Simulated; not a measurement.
AlF, charge -1, doublet, geometry from GFN2-xTB (such geometries of metal compounds can be far from the true shape) (a state made from the parent by changing its charge; the spin is typed, not shown lowest) (a gas-phase anion, which may not be bound at this level); the program with BHLYP/STO-3G.

The input:
Input for the program:
```yaml
crystal:
  periodic: [false, false, false]
  atoms:
    - {symbol: Al, position_ang: [-0.00000000, -0.00000000, -0.78722816]}
    - {symbol: F, position_ang: [0.00000000, 0.00000000, 1.13710734]}
basis:
  gaussian:
    orbitals: STO-3G
hamiltonian:
  xc: {name: BHLYP}
total_charge: -1
magnetization: {spin_polarized: true, initial_magnetization: 1}
```

Write the output that the program gives for this input, abridged.


```
Functional definition: BHLYP
161 factors; integrals over basis functions are off by at most 2.6e-5 eV
mean field evaluation 1: about -9181.6573 eV, gradient 1.5e1 eV
mean field evaluation 2: about -9182.8729 eV, gradient 7.5e0 eV
mean field evaluation 4: about -9183.4940 eV, gradient 2.2e-1 eV
mean field evaluation 8: about -9183.5045 eV, gradient 2.3e-3 eV
mean field -9183.50454691 eV, -337.4875672958 hartree, gradient 2.4e-5 eV, S^2 0.750776; 0 other end points of the search recorded, 0 dependent functions left out
reference -9183.50462669 eV, -337.4875702280 hartree; 12, 11 occupied and 2, 3 virtual orbitals, 161 factors
Total energy: -9183.50462669 eV, -337.4875702280 hartree
```
